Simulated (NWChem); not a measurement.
System: CHF2NO2Si; SMILES O=C=N[Si](O)(F)F

The following NWChem deck was run.

```
start job
memory heap 200 mb stack 900 mb global 1100 mb
geometry units angstroms noautosym nocenter noautoz
  O     -0.097651    -3.287056    -0.002011
  C     -0.055181    -2.125397    -0.001163
  N     -0.007156    -0.927409    -0.000219
  Si     0.015593     0.752916     0.000475
  O     -1.513985     1.300171     0.024667
  F      0.845907     1.285031     1.263797
  F      0.805823     1.287535    -1.287318
  H     -1.667449     2.249650     0.021273
end
basis spherical
  O library def2-svp
  C library def2-svp
  N library def2-svp
  Si library def2-svp
  F library def2-svp
  H library def2-svp
end
dft
  xc pbe0
  iterations 150
end
cosmo
  do_cosmo_smd true
  solvent propanol
end
task dft energy
```

Structure relaxed at the PBE0/def2-SVP level. Solvent: 1-propanol.

Level: PBE0/def2-SVP with SMD (1 M gas to 1 M solution), gas-phase geometry. Reactions with the solvent are ignored.

Q: What results follow from this input? (PBE0/def2-SVP, SMD on the gas-phase geometry.) Quantities: solvation free energy (kcal/mol); cavity-dispersion-structure term (kcal/mol); dipole in solution (D).

A: 
| Item | Value |
|---|---|
| solvation free energy (kcal/mol) | -3.8 |
| cavity-dispersion-structure term (kcal/mol) | 4.1 |
| dipole in solution (D) | 2.64 |
